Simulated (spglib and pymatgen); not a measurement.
## Yb₂ZnSe₄: one structure

Data:

```cif
data_Se8Yb4Zn2
_chemical_formula_sum 'Yb4 Zn2 Se8'
_space_group_name_H-M_alt 'P 1'
_space_group_IT_number 1
_cell_length_a 8.16990
_cell_length_b 8.16990
_cell_length_c 8.16990
_cell_angle_alpha 60.000
_cell_angle_beta 60.000
_cell_angle_gamma 60.000
loop_
_space_group_symop_operation_xyz
  'x, y, z'
loop_
_atom_site_label
_atom_site_type_symbol
_atom_site_fract_x
_atom_site_fract_y
_atom_site_fract_z
_atom_site_occupancy
Yb1 Yb 0.12500 0.62500 0.62500 1
Yb2 Yb 0.62500 0.62500 0.12500 1
Yb3 Yb 0.62500 0.12500 0.62500 1
Yb4 Yb 0.62500 0.62500 0.62500 1
Zn1 Zn 0.25000 0.25000 0.25000 1
Zn2 Zn 0.00000 0.00000 0.00000 1
Se1 Se 0.87887 0.37371 0.37371 1
Se2 Se 0.87629 0.87629 0.37113 1
Se3 Se 0.37371 0.87887 0.37371 1
Se4 Se 0.87629 0.87629 0.87629 1
Se5 Se 0.37371 0.37371 0.37371 1
Se6 Se 0.87629 0.37113 0.87629 1
Se7 Se 0.37371 0.37371 0.87887 1
Se8 Se 0.37113 0.87629 0.87629 1
```

Problem. Determine the space group and list the independent atoms.

Solution. Cubic, point group m-3m, Pearson symbol cF56, spinel structure; the primitive cell holds 14 atoms. Sites, in one of the equivalent choices of origin:

Space group Fd-3m, origin choice 1 (No. 227); a = b = c = 11.5540 Å, α = β = γ = 90.00°

| atom | site | symmetry | x | y | z |
|---|---|---|---|---|---|
| Yb | 16c | .-3m | 0.1250 | 0.1250 | 0.1250 |
| Zn | 8b | -43m | 0.5000 | 0.5000 | 0.5000 |
| Se | 32e | .3m | 0.3763 | 0.3763 | 0.3763 |

Coordinates from mp-1103525 of the Materials Project (computed, not measured). Worked out with spglib and pymatgen to 0.01 Å.
